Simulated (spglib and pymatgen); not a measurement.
Space group Fm-3m (No. 225); a = 7.254 Å, b = 7.254 Å, c = 7.254 Å, α = 90.00°, β = 90.00°, γ = 90.00°

```csv
atom,site,symmetry,x,y,z
Nd,4a,m-3m,0.0000,0.0000,0.0000
Cd,8c,-43m,0.2500,0.2500,0.2500
Cd,4b,m-3m,0.5000,0.5000,0.5000
```

Problem. How many optical modes are there at Γ, of which symmetry, and which show in IR and Raman spectra?

Solution. Point group m-3m, 4 atoms in the primitive cell, 12 modes. Γ = T2g + 3T1u. Acoustic: T1u. IR active: 2T1u. Raman active: T2g. Silent: none. (Labels as in phonopy's character tables, standard setting.)

Problem. Can this crystal be polar, piezoelectric or chiral, and how many independent tensor components has it?

Solution. 
```
Property                                                                                Value
------------------------  -------------------------------------------------------------------
Point group                                                                              m-3m
Centre of inversion                                                                       yes
Chiral (Sohncke) group                                                                     no
Spontaneous polarisation                                                            forbidden
Dielectric tensor                                       1 independent; non-zero ε11, ε22, ε33
Piezoelectric tensor                                                                 all zero
Elastic tensor            3 independent; non-zero C11, C12, C13, C22, C23, C33, C44, C55, C66
```

(Cartesian frame: a along x, b in the xy plane; Voigt indices.)

Structure: Materials Project mp-1186296, relaxed with DFT. Worked out with spglib and pymatgen to 0.01 Å.
